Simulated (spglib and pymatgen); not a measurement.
## MnV2O6: a form to analyse

The cell below is in an arbitrary setting: basis, origin, orientation and order of atoms are not standard.

```cif
data_MnO6V2
_chemical_formula_sum 'Mn1 O6 V2'
_space_group_name_H-M_alt 'P 1'
_space_group_IT_number 1
_cell_length_a 4.97747
_cell_length_b 9.68032
_cell_length_c 9.31712
_cell_angle_alpha 138.912
_cell_angle_beta 20.621
_cell_angle_gamma 140.281
loop_
_space_group_symop_operation_xyz
  'x, y, z'
loop_
_atom_site_label
_atom_site_type_symbol
_atom_site_fract_x
_atom_site_fract_y
_atom_site_fract_z
_atom_site_occupancy
Mn1 Mn 0.66190 0.50756 0.45812 1
O1 O 0.55014 0.39580 0.80438 1
O2 O 0.37628 0.22194 0.48800 1
O3 O 0.09792 0.94358 0.76554 1
O4 O 0.22588 0.07154 0.15070 1
O5 O 0.94752 0.79318 0.42824 1
O6 O 0.77366 0.61932 0.11186 1
V1 V 0.01474 0.86040 0.27071 1
V2 V 0.30906 0.15472 0.64553 1
```

Find the space group, the conventional cell and the occupied Wyckoff positions.

Monoclinic, point group 2/m, Pearson symbol mS18; the primitive cell holds 9 atoms. Sites, in one of the equivalent choices of origin:

Space group C2/m (No. 12); a = 9.317 Å, b = 3.506 Å, c = 6.660 Å, α = 90.00°, β = 113.33°, γ = 90.00°

```csv
atom,site,symmetry,x,y,z
Mn,2c,2/m,0.5000,0.5000,0.5000
V,4i,m,0.1874,0.0000,0.1472
O,4i,m,0.3463,0.0000,0.3882
O,4i,m,0.0299,0.0000,0.2144
O,4i,m,0.1926,0.5000,0.0640
```

The structure is the DFT-relaxed one (GGA, GGA+U or r2SCAN) of Materials Project entry mp-541825. By spglib and pymatgen, symprec 0.01 Å.
